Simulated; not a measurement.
Input (HF/def2-QZVPP):
A basis named .json is the Basis Set Exchange file of that set.

Input for the program:
```yaml
crystal:
  periodic: [false, false, false]
  atoms:
    - {symbol: Cl, position_ang: [-0.54221995, -1.76617131, 0.01326095]}
    - {symbol: Ge, position_ang: [0.51640954, 0.00111244, -0.00070279]}
    - {symbol: Cl, position_ang: [-0.54985823, 1.76381879, -0.01177471]}
    - {symbol: H, position_ang: [2.04022379, 0.00439500, -0.00277659]}
basis:
  gaussian:
    orbitals: def2-QZVPP.json
hamiltonian:
  xc: hf
total_charge: 1
```

Output:

```
Functional definition: HF
integrals: 0.23 GiB planned
1561 factors; their error is unknown
mean field: 1.32 GiB planned
mean field evaluation 1: about -81490.2873 eV, gradient 2.7e1 eV
mean field evaluation 2: about -81491.9234 eV, gradient 1.7e1 eV
mean field evaluation 4: about -81492.4514 eV, gradient 1.3e0 eV
mean field evaluation 8: about -81492.4567 eV, gradient 4.1e-2 eV
mean field evaluation 16: about -81493.1731 eV, gradient 7.0e-5 eV
mean field -81493.17308033 eV, -2994.8188726454 hartree, gradient 7.0e-5 eV, S^2 0.000000; 0 other end points of the search recorded, 0 dependent functions left out
reference -81493.17308033 eV, -2994.8188726454 hartree; 33, 33 occupied and 226, 226 virtual orbitals, 1561 factors
Total energy: -81493.17308033 eV, -2994.8188726454 hartree
```
